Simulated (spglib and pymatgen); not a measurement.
Space group Pmc2₁ (No. 26); a = 5.188 Å, b = 6.434 Å, c = 7.201 Å, α = 90.00°, β = 90.00°, γ = 90.00°

```csv
atom,site,symmetry,x,y,z
Na,2a,m..,0.0000,0.4822,0.0277
Pr,2b,m..,0.5000,0.1291,0.3278
C,2b,m..,0.5000,0.5809,0.2430
C,2a,m..,0.0000,0.0369,0.9985
O,2a,m..,0.0000,0.1415,0.4153
O,4c,1,0.2874,0.4842,0.2802
O,4c,1,0.2198,0.1257,0.0339
O,2b,m..,0.5000,0.2359,0.6653
```

**Question.** Describe the stacking of atomic layers parallel to (001) and the surface mesh of an ideal cut.

**Answer.** Surface mesh 5.188 Å × 6.434 Å, angle 90.0°, area 33.38 Å². The stacking repeats (up to a lateral shift) every 7.201 Å. Layers (atoms within 0.1 Å grouped), per mesh:

```json
[
 {"layer": "1", "height (Å)": "0.00", "atoms": "O", "gap to next (Å)": "0.56"},
 {"layer": "2", "height (Å)": "0.56", "atoms": "C", "gap to next (Å)": "0.27"},
 {"layer": "3", "height (Å)": "0.83", "atoms": "O2", "gap to next (Å)": "0.34"},
 {"layer": "4", "height (Å)": "1.17", "atoms": "Pr", "gap to next (Å)": "0.63"},
 {"layer": "5", "height (Å)": "1.80", "atoms": "O", "gap to next (Å)": "0.60"},
 {"layer": "6", "height (Å)": "2.40", "atoms": "C", "gap to next (Å)": "0.24"},
 {"layer": "7", "height (Å)": "2.64", "atoms": "Na O2", "gap to next (Å)": "0.96"},
 {"layer": "8", "height (Å)": "3.60", "atoms": "O", "gap to next (Å)": "0.56"},
 {"layer": "9", "height (Å)": "4.16", "atoms": "C", "gap to next (Å)": "0.27"},
 {"layer": "10", "height (Å)": "4.43", "atoms": "O2", "gap to next (Å)": "0.34"},
 {"layer": "11", "height (Å)": "4.77", "atoms": "Pr", "gap to next (Å)": "0.63"},
 {"layer": "12", "height (Å)": "5.40", "atoms": "O", "gap to next (Å)": "0.60"},
 {"layer": "13", "height (Å)": "6.00", "atoms": "C", "gap to next (Å)": "0.24"},
 {"layer": "14", "height (Å)": "6.24", "atoms": "Na O2", "gap to next (Å)": "0.96"}
]
```

Structure: Materials Project mp-1210097, relaxed with DFT. (spglib and pymatgen; tolerance 0.01 Å.)
